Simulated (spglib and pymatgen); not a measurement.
Space group Cmcm (No. 63); a = 3.428 Å, b = 19.643 Å, c = 4.299 Å, α = 90.00°, β = 90.00°, γ = 90.00°

```tsv
atom	site	symmetry	x	y	z
Zr	4c	m2m	0.0000	0.4383	0.2500
Zr	4c	m2m	0.0000	0.6950	0.2500
Rh	4c	m2m	0.0000	0.0564	0.2500
Rh	4c	m2m	0.0000	0.1680	0.7500
```

Task: Generate every atomic position in the conventional cell.

Result: 16 atoms, in fractional coordinates:

| atom | x | y | z |
|---|---|---|---|
| Zr | 0.0000 | 0.4383 | 0.2500 |
| Zr | 0.0000 | 0.5617 | 0.7500 |
| Zr | 0.5000 | 0.0617 | 0.7500 |
| Zr | 0.5000 | 0.9383 | 0.2500 |
| Zr | 0.0000 | 0.3050 | 0.7500 |
| Zr | 0.0000 | 0.6950 | 0.2500 |
| Zr | 0.5000 | 0.1950 | 0.2500 |
| Zr | 0.5000 | 0.8050 | 0.7500 |
| Rh | 0.0000 | 0.0564 | 0.2500 |
| Rh | 0.0000 | 0.9436 | 0.7500 |
| Rh | 0.5000 | 0.4436 | 0.7500 |
| Rh | 0.5000 | 0.5564 | 0.2500 |
| Rh | 0.0000 | 0.1680 | 0.7500 |
| Rh | 0.0000 | 0.8320 | 0.2500 |
| Rh | 0.5000 | 0.3320 | 0.2500 |
| Rh | 0.5000 | 0.6680 | 0.7500 |

Structure: Materials Project mp-567181, relaxed with DFT. By spglib and pymatgen, symprec 0.01 Å.
